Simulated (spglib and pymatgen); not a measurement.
## CeSi$_{2}$Pt: a form to analyse

```cif
data_Ce4Pt4Si8
_chemical_formula_sum 'Ce4 Si8 Pt4'
_space_group_name_H-M_alt 'Cmcm'
_space_group_IT_number 63
_space_group_name_Hall '-C 2c 2'
_cell_length_a 4.27770
_cell_length_b 16.79877
_cell_length_c 4.21110
_cell_angle_alpha 90.000
_cell_angle_beta 90.000
_cell_angle_gamma 90.000
loop_
_space_group_symop_operation_xyz
  'x, y, z'
  '-x, -y, -z'
  '-x, -y, z+1/2'
  'x, y, -z+1/2'
  'x, -y, -z'
  '-x, y, z'
  '-x, y, -z+1/2'
  'x, -y, z+1/2'
  'x+1/2, y+1/2, z'
  '-x+1/2, -y+1/2, -z'
  '-x+1/2, -y+1/2, z+1/2'
  'x+1/2, y+1/2, -z+1/2'
  'x+1/2, -y+1/2, -z'
  '-x+1/2, y+1/2, z'
  '-x+1/2, y+1/2, -z+1/2'
  'x+1/2, -y+1/2, z+1/2'
loop_
_atom_site_label
_atom_site_type_symbol
_atom_site_symmetry_multiplicity
_atom_site_Wyckoff_symbol
_atom_site_fract_x
_atom_site_fract_y
_atom_site_fract_z
_atom_site_occupancy
Ce1 Ce 4 c 0.00000 0.60401 0.25000 1
Si1 Si 4 c 0.00000 0.03559 0.75000 1
Si2 Si 4 c 0.00000 0.25091 0.25000 1
Pt1 Pt 4 c 0.00000 0.17913 0.75000 1
```

Q: List the strongest reflections for neutron radiation (λ = 1.5401 Å).

A: Simulated powder pattern, neutron, λ = 1.5401 Å (kinematic, ideal powder, no thermal factors, coherent scattering alone; the 30 strongest lines at most, above 1 %, up to 2θ = 90°):

| 2θ (°) | d (Å) | I/Imax (%) | hkl |
|---|---|---|---|
| 10.52 | 8.399 | 66 | (020) |
| 21.41 | 4.145 | 22 | (110) |
| 23.61 | 3.764 | 21 | (021) |
| 30.02 | 2.974 | 48 | (041) |
| 30.22 | 2.954 | 87 | (111) |
| 33.85 | 2.645 | 81 | (131) |
| 33.89 | 2.642 | 100 | (150) |
| 38.57 | 2.332 | 56 | (061) |
| 40.25 | 2.238 | 35 | (151) |
| 42.20 | 2.139 | 87 | (200) |
| 42.90 | 2.106 | 85 | (002) |
| 48.38 | 1.879 | 38 | (081) |
| 48.52 | 1.874 | 91 | (171) |
| 52.65 | 1.736 | 35 | (241) |
| 53.50 | 1.711 | 43 | (190) |
| 55.76 | 1.647 | 84 | (152) |
| 58.14 | 1.585 | 29 | (191) |
| 58.49 | 1.576 | 56 | (261) |
| 61.75 | 1.500 | 93 | (202) |
| 66.11 | 1.412 | 47 | (281) |
| 68.91 | 1.361 | 24 | (1 11 1) |
| 70.90 | 1.328 | 56 | (192) |
| 71.82 | 1.313 | 24 | (331) |
| 71.84 | 1.313 | 29 | (350) |
| 72.81 | 1.297 | 23 | (133) |
| 79.85 | 1.200 | 33 | (0 14 0) |
| 81.73 | 1.177 | 43 | (371) |
| 82.68 | 1.166 | 47 | (173)+(0 12 2) |
| 85.62 | 1.133 | 23 | (390) |
| 87.47 | 1.114 | 47 | (352) |

Structure: Materials Project mp-3284, relaxed with DFT. (spglib and pymatgen; tolerance 0.01 Å.)
